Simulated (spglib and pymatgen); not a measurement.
KRuF₆: a form to analyse

Space group R-3m, hexagonal axes (No. 166); a = b = 7.4862 Å, c = 7.3020 Å, α = β = 90.00°, γ = 120.00°

```
atom  site  symmetry       x       y       z
----  ----  --------  ------  ------  ------
K       3b       -3m  0.0000  0.0000  0.5000
Ru      3a       -3m  0.0000  0.0000  0.0000
F      18h        .m  0.1164  0.2328  0.1519
```

**Question.** Compute the powder pattern for neutron radiation (λ = 1.5401 Å).

**Answer.** Simulated powder pattern, neutron, λ = 1.5401 Å (kinematic, ideal powder, no thermal factors, coherent scattering alone; the 30 strongest lines at most, above 1 %, up to 2θ = 90°):

| 2θ (°) | I/Imax (%) | hkl |
|---|---|---|
| 18.28 | 35 | (1 0 -1 1) |
| 23.74 | 14 | (1 1 -2 0) |
| 28.02 | 9.4 | (0 1 -1 2) |
| 30.13 | 25 | (0 2 -2 1) |
| 36.89 | 23 | (0003) |
| 38.72 | 40 | (2 1 -3 1) |
| 41.75 | 2.4 | (3 0 -3 0) |
| 44.34 | 3.1 | (1 1 -2 3) |
| 44.48 | 100 | (1 2 -3 2) |
| 48.59 | 11 | (2 2 -4 0) |
| 52.34 | 17 | (1 3 -4 1) |
| 56.92 | 34 | (0 3 -3 3)+(3 0 -3 3) |
| 58.24 | 4.7 | (4 0 -4 1) |
| 62.64 | 18 | (0 4 -4 2) |
| 63.47 | 59 | (2 1 -3 4) |
| 63.79 | 15 | (3 2 -5 1) |
| 65.95 | 7.8 | (4 1 -5 0) |
| 70.67 | 15 | (2 0 -2 5) |
| 74.19 | 12 | (0 5 -5 1) |
| 75.73 | 8.5 | (1 2 -3 5) |
| 76.22 | 48 | (3 3 -6 0) |
| 78.13 | 30 | (5 0 -5 2) |
| 78.51 | 13 | (0006) |
| 78.89 | 16 | (4 0 -4 4) |
| 79.18 | 5.6 | (2 4 -6 1) |
| 83.05 | 2.9 | (4 2 -6 2) |
| 83.42 | 3.8 | (1 1 -2 6) |
| 84.08 | 8.8 | (5 1 -6 1) |
| 85.58 | 16 | (3 1 -4 5) |
| 87.82 | 35 | (3 3 -6 3) |

The structure is the DFT-relaxed one (GGA, GGA+U or r2SCAN) of Materials Project entry mp-8013. By spglib and pymatgen, symprec 0.01 Å.
